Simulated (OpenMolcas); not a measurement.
System: the free ion Ho3+, within its 4f10 configuration.

Total charge +3.

Q: Write the OpenMolcas input for a CASSCF on the 4f orbitals of Ho, averaged over all states of the highest spin that this space holds, in ANO-RCC-VTZP with RICD, no symmetry, and integrals for a later spin-orbit step. Starting orbitals come from a file.

A: Ho3+ has 10 active electrons in 7 orbitals; the highest spin is the quintet, with 35 states.

```
&GATEWAY
Coord
1
Angstrom
Ho     0.000000     0.000000     0.000000
Basis = ANO-RCC-VTZP
Group = NoSym
NoMove
RICD
AMFI
AngMom = 0.0 0.0 0.0
&SEWARD
* start.h5: active orbitals start as Ho1 4f, inactive ones as the lowest guess orbitals orthogonal to them
&RASSCF
FileOrb = start.h5
Spin = 5
NActEl = 10 0 0
Inactive = 27
RAS2 = 7
CIRoot = 35 35 1
Iter = 200 100
OrbListing = nothing
PrWf = 0.1
```

This input converged in 10 iterations.
